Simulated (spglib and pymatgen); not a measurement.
# Y2InAu2: a form to analyse

Space group P4/mbm (No. 127); a = b = 7.822 Å, c = 3.827 Å, α = β = γ = 90.00°

```json
[
 {"atom": "Y", "site": "4h", "symmetry": "m.2m", "x": "0.1700", "y": "0.3300", "z": "0.5000"},
 {"atom": "In", "site": "2a", "symmetry": "4/m..", "x": "0.0000", "y": "0.0000", "z": "0.0000"},
 {"atom": "Au", "site": "4g", "symmetry": "m.2m", "x": "0.3708", "y": "0.1292", "z": "0.0000"}
]
```

Task: Which lines does a powder of this crystal give with Ag Kα radiation (λ = 0.560885 Å)?

Result: Simulated powder pattern, Ag Kα, λ = 0.560885 Å (kinematic, ideal powder, no thermal factors, no anomalous dispersion; the 30 strongest lines at most, above 1 %, up to 2θ = 30°):

| 2θ (°) | d (Å) | I/Imax (%) | hkl |
|---|---|---|---|
| 5.81 | 5.531 | 10 | (110) |
| 8.41 | 3.827 | 20 | (001) |
| 9.20 | 3.498 | 14 | (210) |
| 11.64 | 2.765 | 4.9 | (220) |
| 11.77 | 2.735 | 12 | (201) |
| 12.47 | 2.582 | 100 | (211) |
| 13.02 | 2.474 | 43 | (310) |
| 14.85 | 2.169 | 13 | (320) |
| 15.52 | 2.077 | 18 | (311) |
| 16.49 | 1.955 | 8.6 | (400) |
| 16.86 | 1.913 | 15 | (002) |
| 17.09 | 1.887 | 15 | (321) |
| 17.50 | 1.844 | 5.0 | (330) |
| 18.54 | 1.741 | 4.2 | (401) |
| 18.99 | 1.700 | 5.4 | (411) |
| 19.23 | 1.679 | 4.4 | (212) |
| 21.07 | 1.534 | 3.6 | (510) |
| 21.36 | 1.513 | 22 | (312) |
| 22.54 | 1.435 | 8.1 | (322) |
| 22.72 | 1.424 | 12 | (511) |
| 23.40 | 1.383 | 7.3 | (440) |
| 23.67 | 1.368 | 6.3 | (402) |
| 23.84 | 1.358 | 18 | (521) |
| 24.39 | 1.328 | 3.9 | (332) |
| 24.91 | 1.300 | 9.4 | (441) |
| 25.19 | 1.286 | 3.8 | (610) |
| 26.60 | 1.219 | 4.9 | (611) |
| 27.07 | 1.198 | 11 | (213) |
| 28.98 | 1.121 | 7.6 | (442) |
| 29.12 | 1.115 | 3.4 | (631) |

Coordinates from mp-1079933 of the Materials Project (computed, not measured). Worked out with spglib and pymatgen to 0.01 Å.
